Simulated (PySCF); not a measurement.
Gas-phase reaction: 4 C3H6 (cyclic) + 3 Ge2H6 = 3 GeH2 + 3 Ge(CH3)4

Method: PySCF energies plus ideal-gas RRHO corrections (1 bar). † marks an energy on the PBE0/def2-TZVP geometry and frequencies; other levels use their own. 6-31G* has spherical d functions here. All species are closed-shell singlets. B3LYP is the form with VWN-RPA correlation. Ge: all electrons, no relativistic terms. GeH2: computed as isolated molecules; such fragments, hydroxides, amides, oligomers or adducts are transient or little studied in the gas.

PBE/def2-SVP gives ΔH°(298 K) = -106 kJ.

### Question
What do B3LYP/6-31G*, BLYP/def2-TZVP†, HF/6-31G* give?

### Answer
B3LYP/6-31G*: -191 kJ; BLYP/def2-TZVP†: -229 kJ; HF/6-31G*: -164 kJ. For scale, ΔH°(298 K) is -106 kJ at this level, -237 kJ at ωB97M-V/def2-TZVP†, and runs from -258 to -91 kJ over the 17 levels computed († marks an energy on the PBE0/def2-TZVP geometry).
